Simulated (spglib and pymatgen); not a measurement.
Space group Fmm2 (No. 42); a = 2.503 Å, b = 6.991 Å, c = 4.332 Å, α = 90.00°, β = 90.00°, γ = 90.00°

| atom | site | symmetry | x | y | z |
|---|---|---|---|---|---|
| B | 4a | mm2 | 0.0000 | 0.0000 | 0.0000 |
| N | 4a | mm2 | 0.0000 | 0.0000 | 0.6666 |

The cell is strained by -3 % along [001]; perpendicular directions and fractional coordinates are kept.

Q: Which space group has the crystal after this change?

A: Orthorhombic, point group mm2 (order 4, from 4), Pearson symbol oF8. (No energy is implied.) Sites in one of the equivalent settings:

Space group Fmm2 (No. 42); a = 2.503 Å, b = 6.991 Å, c = 4.202 Å, α = β = γ = 90.00°

| atom | site | symmetry | x | y | z |
|---|---|---|---|---|---|
| B | 4a | mm2 | 0.0000 | 0.0000 | 0.0000 |
| N | 4a | mm2 | 0.0000 | 0.0000 | 0.6666 |

Coordinates from mp-685145 of the Materials Project (computed, not measured). Worked out with spglib and pymatgen to 0.01 Å.
